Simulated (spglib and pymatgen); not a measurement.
**Zn3Pt in I4/mmm**

Space group I4/mmm (No. 139); a = b = 3.7428 Å, c = 7.9752 Å, α = β = γ = 90.00°

```csv
atom,site,symmetry,x,y,z
Zn,4d,-4m2,0.0000,0.5000,0.2500
Zn,2b,4/mmm,0.0000,0.0000,0.5000
Pt,2a,4/mmm,0.0000,0.0000,0.0000
```

**Question.** How many optical modes are there at Γ, of which symmetry, and which show in IR and Raman spectra?

**Answer.** Point group 4/mmm, 4 atoms in the primitive cell, 12 modes. Γ = B1g + Eg + 3A2u + 3Eu. Acoustic: A2u + Eu. IR active: 2A2u + 2Eu. Raman active: B1g + Eg. Silent: none. (Labels as in phonopy's character tables, standard setting.)

The structure is the DFT-relaxed one (GGA, GGA+U or r2SCAN) of Materials Project entry mp-865355. By spglib and pymatgen, symprec 0.01 Å.
